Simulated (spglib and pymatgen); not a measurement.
Simulated powder pattern, Cu Kα1, λ = 1.54056 Å (kinematic, ideal powder, no thermal factors, no anomalous dispersion; the 14 strongest lines at most, above 1 %, up to 2θ = 90°):

```
2θ (°)  I/Imax (%)
------  ----------
12.29           47
20.96           24
24.73          100
27.06           48
28.33           48
34.22           41
36.26           36
36.49           29
37.47           24
42.67           18
51.64           16
55.80           23
58.60           17
62.60           17
```

Task: To which candidate does the pattern belong?
(A) K3B12H12I, R-3m, hexagonal axes (No. 166), a = b = 10.3217 Å, c = 11.3920 Å, α = β = 90.00°, γ = 120.00°
(B) Rb3B12H12Cl, R-3m, hexagonal axes (No. 166), a = b = 10.2265 Å, c = 11.6021 Å, α = β = 90.00°, γ = 120.00°
(C) RbH2(IO3)3, P1 (No. 1), a = 7.6276 Å, b = 7.7272 Å, c = 8.3359 Å, α = 77.81°, β = 84.70°, γ = 83.52°
(D) Rb3B12H12I, R-3m, hexagonal axes (No. 166), a = b = 10.4734 Å, c = 11.8169 Å, α = β = 90.00°, γ = 120.00°

Result: D, Rb3B12H12I, R-3m, hexagonal axes (No. 166), a = b = 10.4734 Å, c = 11.8169 Å, α = β = 90.00°, γ = 120.00°

Other candidates: K3B12H12I, DFT-relaxed, Materials Project mp-24240; Rb3B12H12Cl, DFT-relaxed, Materials Project mp-24798; RbH2(IO3)3, DFT-relaxed, Materials Project mp-1192404.

Coordinates from mp-24241 of the Materials Project (computed, not measured). Analysis: spglib and pymatgen, 0.01 Å.
